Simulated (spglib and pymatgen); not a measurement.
**Pr12(OsC3)5 in P-62m**

```cif
data_C15Os5Pr12
_chemical_formula_sum 'Pr12 Os5 C15'
_space_group_name_H-M_alt 'P-62m'
_space_group_IT_number 189
_space_group_name_Hall 'P -6 -2'
_cell_length_a 11.03186
_cell_length_b 11.03186
_cell_length_c 5.39622
_cell_angle_alpha 90.000
_cell_angle_beta 90.000
_cell_angle_gamma 120.000
loop_
_atom_site_label
_atom_site_type_symbol
_atom_site_symmetry_multiplicity
_atom_site_Wyckoff_symbol
_atom_site_fract_x
_atom_site_fract_y
_atom_site_fract_z
_atom_site_occupancy
Pr1 Pr 3 f 0.20670 0.20670 0.00000 1
Pr2 Pr 6 k 0.27330 0.45820 0.50000 1
Pr3 Pr 3 f 0.00000 0.42730 0.00000 1
Os1 Os 3 g 0.83940 0.83940 0.50000 1
Os2 Os 2 c 0.33333 0.66667 0.00000 1
C1 C 3 g 0.66950 0.66950 0.50000 1
C2 C 3 g 0.19750 0.19750 0.50000 1
C3 C 3 g 0.54910 0.54910 0.50000 1
C4 C 6 j 0.28860 0.47580 0.00000 1
```

### Question
Decompose the zone-centre vibrations into irreducible representations and say which are IR or Raman active.

### Answer
Point group -6m2, 32 atoms in the primitive cell, 96 modes. Γ = 10A1' + 10A2' + 22E' + 3A1'' + 9A2'' + 10E''. Acoustic: E' + A2''. IR active: 21E' + 8A2''. Raman active: 10A1' + 21E' + 10E''. Silent: 10A2' + 3A1''. (Labels as in phonopy's character tables, standard setting.)

Coordinates from mp-1209971 of the Materials Project (computed, not measured). (spglib and pymatgen; tolerance 0.01 Å.)
